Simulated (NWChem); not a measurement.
System: CH2Cl2F2Si; SMILES [Si](F)(Cl)(Cl)CF

```xyz
8

F     -0.9846    -2.4136    -0.0622
C     -1.3437    -1.1323    -0.3957
Si    -0.0757     0.1006     0.2317
F     -0.0280     0.0868     1.8410
Cl     1.7945    -0.3300    -0.4500
Cl    -0.6498     1.9687    -0.3658
H     -2.3307    -0.8929     0.0406
H     -1.4382    -1.0415    -1.4926
```
Atoms are numbered in this order, from 1.

All runs: NWChem. Pople sets run with spherical d functions. Coordinates come from a PBE0/def2-SVP optimisation. Level: M06-2X/6-31G* with SMD (1 M gas to 1 M solution), gas-phase geometry. Reactions with the solvent are ignored.

| solvent | dielectric constant | solvation free energy (kcal/mol) | cavity-dispersion-structure term (kcal/mol) | dipole in solution (D) |
|---|---|---|---|---|
| water | 78.4 | -1.2 | 3.3 | 2.57 |
| dimethyl sulfoxide | 46.8 | [?] | [?] | 2.56 |
| N,N-dimethylformamide | 37.2 | -4.9 | -0.4 | 2.55 |
| n-hexane | 1.88 | -3.7 | -1.7 | 2.20 |

**Question.** Complete the blanks.

**Answer.** 
- dimethyl sulfoxide, solvation free energy (kcal/mol): -4.1
- dimethyl sulfoxide, cavity-dispersion-structure term (kcal/mol): 0.4
